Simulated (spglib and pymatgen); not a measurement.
Space group P-6 (No. 174); a = b = 13.2088 Å, c = 3.9462 Å, α = β = 90.00°, γ = 120.00°

```
atom  site  symmetry       x       y       z
----  ----  --------  ------  ------  ------
Ce      3j       m..  0.2810  0.4698  0.0000
Ce      3k       m..  0.4679  0.1876  0.5000
Ni      3j       m..  0.1088  0.1977  0.0000
Ni      1d      -6..  0.3333  0.6667  0.5000
Ni      3k       m..  0.1570  0.0711  0.5000
Ni      1e      -6..  0.6667  0.3333  0.0000
Ni      3j       m..  0.0220  0.4365  0.0000
Ni      3k       m..  0.0690  0.3161  0.5000
Ni      3k       m..  0.5882  0.0223  0.5000
Ni      3j       m..  0.3196  0.2447  0.0000
As      3k       m..  0.1334  0.5215  0.5000
As      3k       m..  0.2305  0.2770  0.5000
As      3j       m..  0.6126  0.1342  0.0000
As      3j       m..  0.2789  0.0482  0.0000
As      1a      -6..  0.0000  0.0000  0.0000
```

### Question
Expand the sites to the full conventional cell.

### Answer
39 atoms, in fractional coordinates:

```csv
atom,x,y,z
Ce,0.1888,0.7190,0.0000
Ce,0.2810,0.4698,0.0000
Ce,0.5302,0.8112,0.0000
Ce,0.4679,0.1876,0.5000
Ce,0.7197,0.5321,0.5000
Ce,0.8124,0.2803,0.5000
Ni,0.0889,0.8912,0.0000
Ni,0.1088,0.1977,0.0000
Ni,0.8023,0.9111,0.0000
Ni,0.3333,0.6667,0.5000
Ni,0.1570,0.0711,0.5000
Ni,0.9141,0.8430,0.5000
Ni,0.9289,0.0859,0.5000
Ni,0.6667,0.3333,0.0000
Ni,0.0220,0.4365,0.0000
Ni,0.4145,0.9780,0.0000
Ni,0.5635,0.5855,0.0000
Ni,0.0690,0.3161,0.5000
Ni,0.2471,0.9310,0.5000
Ni,0.6839,0.7529,0.5000
Ni,0.4341,0.4118,0.5000
Ni,0.5882,0.0223,0.5000
Ni,0.9777,0.5659,0.5000
Ni,0.3196,0.2447,0.0000
Ni,0.7553,0.0749,0.0000
Ni,0.9251,0.6804,0.0000
As,0.1334,0.5215,0.5000
As,0.3881,0.8666,0.5000
As,0.4785,0.6119,0.5000
As,0.0465,0.7695,0.5000
As,0.2305,0.2770,0.5000
As,0.7230,0.9535,0.5000
As,0.5216,0.3874,0.0000
As,0.6126,0.1342,0.0000
As,0.8658,0.4784,0.0000
As,0.2789,0.0482,0.0000
As,0.7693,0.7211,0.0000
As,0.9518,0.2307,0.0000
As,0.0000,0.0000,0.0000
```

Structure: Materials Project mp-1214373, relaxed with DFT. Analysis: spglib and pymatgen, 0.01 Å.
